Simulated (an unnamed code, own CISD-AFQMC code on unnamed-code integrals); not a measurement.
H3GeN, SMILES `[NH2][GeH]` (lower singlet) (charge 0, multiplicity 1). This singlet lies 1.86 eV below the relaxed triplet at the level frozen-core CCSD(T)/cc-pVTZ // PBE0-D3(BJ)/def2-TZVP (unnamed code).

Cartesian coordinates (Å):
```xyz
5

N     -0.6032    -0.0351     0.0048
Ge     1.0029    -0.8626     0.1833
H     -1.4725    -0.5341     0.1053
H     -0.7410     0.9416    -0.1991
H      1.8138     0.4903    -0.0944
```
Charge 0, spin multiplicity 1.

Frozen-core correlation energies in cc-pVDZ at a geometry from PBE0-D3(BJ)/def2-TZVP, on an HF energy of -2131.52064 Ha (<S^2> = 0.00). Wave-function levels are from the unnamed code, the walk from an own CISD-AFQMC code on the unnamed code integrals (time step 0.005/Ha, trial state from CCSD amplitudes, largest double 0.07).

| level | correlation energy (mHa) |
|---|---|
| MP2 | -276.8 |
| CCSD | -303.9 |
| CCSD(T) | -313.3 |
| CCSDT(Q) | -314.7 |

Question: What correlation energy does phaseless AFQMC give, and where does it lie among these levels?

Answer: -314.4 ± 0.3 mHa (one standard error). AFQMC minus each level: MP2 -37.5 mHa, CCSD -10.4 mHa, CCSD(T) -1.1 mHa, CCSDT(Q) +0.4 mHa.
